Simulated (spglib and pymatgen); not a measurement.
Simulated powder pattern, Cu Kα1, λ = 1.54056 Å (kinematic, ideal powder, no thermal factors, no anomalous dispersion; the 14 strongest lines at most, above 1 %, up to 2θ = 90°):

```
2θ (°)  I/Imax (%)
------  ----------
27.52          100
39.31           76
48.65           55
56.80           25
64.25           31
71.26           22
84.54           15
```

Task: To which candidate does the pattern belong?
(A) FeGe2, I4/mcm (No. 140), a = b = 5.9191 Å, c = 4.9028 Å, α = β = γ = 90.00°
(B) Be12Fe, I4/mmm (No. 139), a = b = 7.1699 Å, c = 4.1241 Å, α = β = γ = 90.00°
(C) Fe3Ge, Pm-3m (No. 221), a = b = c = 3.6605 Å, α = β = γ = 90.00°
(D) Be3Fe, Pm-3m (No. 221), a = b = c = 3.2390 Å, α = β = γ = 90.00°

Result: D, Be3Fe, Pm-3m (No. 221), a = b = c = 3.2390 Å, α = β = γ = 90.00°

Other candidates: FeGe2, DFT-relaxed, Materials Project mp-21117; Be12Fe, DFT-relaxed, Materials Project mp-1104104; Fe3Ge, DFT-relaxed, Materials Project mp-20344.

The structure is the DFT-relaxed one (GGA, GGA+U or r2SCAN) of Materials Project entry mp-983590. (spglib and pymatgen; tolerance 0.01 Å.)
